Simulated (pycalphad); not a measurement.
## Effect of Al content in Cu-Al

Computed with pycalphad from the COST 507 light-alloy database (1999), at 1 atm. The database dates from 1999; later assessments differ in places, in temperatures and in the compounds included. Phase fractions are per mole of atoms.

| alloy | liquidus (K) | first solid | solidus (K) | phases at 1000 K |
|---|---|---|---|---|
| Cu-14.57Al (at.%) | 1329 | fcc | 1321 | fcc 1.00 |
| Cu-29.15Al (at.%) | 1308 | bcc | 1300 | GAMMA_D83 0.64, bcc 0.36 |
| Cu-58.3Al (at.%) | … | … | … | … |
| Cu-87.45Al (at.%) | 857 | fcc | 821 | liquid 1.00 |

Task: Fill in the missing entries.

Result: 
- Cu-58.3Al (at.%), liquidus (K): 1004
- Cu-58.3Al (at.%), first solid: ALCU_EPSILON
- Cu-58.3Al (at.%), solidus (K): 869
- Cu-58.3Al (at.%), phases at 1000 K: liquid 0.98, ALCU_EPSILON 0.02

Database names, with the compositions (at.%) that they take in these runs: GAMMA_D83: Cu 69 Al 31; ALCU_EPSILON: Cu 54 Al 45.
